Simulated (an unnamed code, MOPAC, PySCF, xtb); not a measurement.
Breaking a bond: NaH, singlet.

Methods: PM7, restricted, heats of formation (MOPAC); RCCSD = CCSD on RHF/aug-cc-pVDZ, frozen core run with the unnamed code; GFN1-xTB (xtb); RMP2 = unnamed code with MP2 on RHF/aug-cc-pVDZ, frozen core; UHF/STO-3G = unrestricted Hartree-Fock/STO-3G in PySCF.

Energies are in kcal/mol, each relative to the lowest point of its own curve near equilibrium.

```csv
R / Å,PM7,RCCSD,GFN1-xTB,RMP2,UHF/STO-3G
1.42,1.6,24.6,8.7,24.7,13.0
1.51,0.0,14.8,3.7,14.8,4.2
1.61,1.6,7.5,0.9,7.5,0.0
1.70,5.3,3.5,0.1,3.4,0.0
1.76,8.7,1.8,0.0,1.7,1.6
1.83,13.4,0.6,0.3,0.5,4.7
1.89,17.8,0.1,0.9,0.1,8.3
1.92,20.2,0.0,1.2,0.0,10.3
1.98,25.1,0.1,2.1,0.2,14.8
2.04,30.1,0.5,3.2,0.7,19.8
2.20,44.1,2.8,6.7,3.2,34.5
2.36,57.9,6.0,11.1,6.7,50.0
2.59,76.3,11.4,18.0,12.7,71.6
2.85,94.1,17.7,26.4,20.0,91.6
3.10,108.1,23.4,35.1,26.8,103.8
3.48,124.9,30.8,48.9,36.2,111.1
3.75,129.5,34.7,58.8,42.1,112.5
4.16,135.2,38.6,73.2,49.8,112.9
4.61,140.1,40.8,87.0,56.3,113.0
5.15,144.9,41.8,99.9,61.9,113.0
5.68,148.7,42.1,108.5,65.2,113.0
6.62,154.0,42.3,—,66.9,113.0
7.65,—,42.3,—,64.4,113.0
```

At the longest distance, 7.65 Å, UHF/STO-3G lies highest above its minimum (113.0 kcal/mol) and RCCSD lowest (42.3 kcal/mol).

A dash means that the run gave no value there, or that the column was ended at a point which the program doubted or which failed a test of continuity chosen for this set; such a test can also cut sound points.

The restricted form behind PM7, RMP2 keeps the bonding electrons paired and can't separate into open-shell fragments. With two correlated electrons CCSD is exact in the basis where it finds the lowest root (RCCSD). The T1 diagnostic of CCSD on the restricted reference of RMP2 exceeds 0.045 at 2.59 to 7.65 Å. The unrestricted determinant behind UHF/STO-3G is spin-contaminated at 2.85 to 7.65 Å (<S²> up to 1.0, against 0.00 for a pure singlet).
